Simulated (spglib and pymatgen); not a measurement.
## HfReSi: a form to analyse

```yaml
crystal:
  lattice:
    - [6.96676, 0.00000, 0.00000]
    - [-3.48338, 6.03339, 0.00000]
    - [0.00000, 0.00000, 3.40515]
  atoms:
    - { symbol: Hf, position: [0.40460, 0.40460, 0.50000] }
    - { symbol: Hf, position: [0.00000, 0.59540, 0.50000] }
    - { symbol: Hf, position: [0.59540, 0.00000, 0.50000] }
    - { symbol: Si, position: [0.66667, 0.33333, 0.00000] }
    - { symbol: Si, position: [0.33333, 0.66667, 0.00000] }
    - { symbol: Si, position: [0.00000, 0.00000, 0.50000] }
    - { symbol: Re, position: [0.74401, 0.74401, 0.00000] }
    - { symbol: Re, position: [0.00000, 0.25599, 0.00000] }
    - { symbol: Re, position: [0.25599, 0.00000, 0.00000] }
```

Compute the reciprocal basis b1, b2, b3 (a_i·b_j = 2π δ_ij).

rows in 1/Å:
```
0.9019  0.5207  0.0000
0.0000  1.0414  0.0000
0.0000  0.0000  1.8452
```

Zone volume 1.733 Å⁻³.

How many irreducible k-points remain of a Γ-centred 4×4×7 mesh, with time reversal?

16 of 112.

Which high-symmetry points and path would a band plot use?

This is not unique; one that fits is the path of Hinuma et al. (seekpath, lattice type hP2): Γ–M, M–K, K–Γ, Γ–A, A–L, L–H, H–A, L–M, H–K.

```
point      k1      k2      k3
-----  ------  ------  ------
Γ      0.0000  0.0000  0.0000
M      0.5000  0.0000  0.0000
K      0.3333  0.3333  0.0000
A      0.0000  0.0000  0.5000
L      0.5000  0.0000  0.5000
H      0.3333  0.3333  0.5000
```

Structure: Materials Project mp-1079831, relaxed with DFT. Analysis: spglib and pymatgen, 0.01 Å.
